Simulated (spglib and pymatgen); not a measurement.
Simulated powder pattern, Co Kα, λ = 1.79026 Å (kinematic, ideal powder, no thermal factors, no anomalous dispersion; the 14 strongest lines at most, above 1 %, up to 2θ = 90°):

```
2θ (°)  I/Imax (%)
------  ----------
17.57           16
26.55           11
29.29           43
31.09          100
33.97           10
35.58           46
47.96           34
53.00           28
56.49           49
57.70           15
59.76           24
61.71           11
62.45           16
65.47           16
```

### Question
To which candidate does the pattern belong?
A) As2S3, P2₁/c (No. 14), a = 4.4718 Å, b = 10.0422 Å, c = 12.1989 Å, α = γ = 90.00°, β = 110.99°
B) Cd3As2, P4₂/nmc, origin choice 1 (No. 137), a = b = 9.0590 Å, c = 12.7316 Å, α = β = γ = 90.00°
C) ZnAs2, P2₁/c (No. 14), a = 9.2633 Å, b = 7.6944 Å, c = 8.0239 Å, α = γ = 90.00°, β = 102.50°
D) Zn3P2, P4₂/nmc, origin choice 1 (No. 137), a = b = 8.0364 Å, c = 11.3200 Å, α = β = γ = 90.00°

### Answer
C, ZnAs2, P2₁/c (No. 14), a = 9.2633 Å, b = 7.6944 Å, c = 8.0239 Å, α = γ = 90.00°, β = 102.50°

Other candidates: Zn3P2, DFT-relaxed, Materials Project mp-2071; Cd3As2, DFT-relaxed, Materials Project mp-1372; As2S3, DFT-relaxed, Materials Project mp-641.

Structure: Materials Project mp-7262, relaxed with DFT. Worked out with spglib and pymatgen to 0.01 Å.
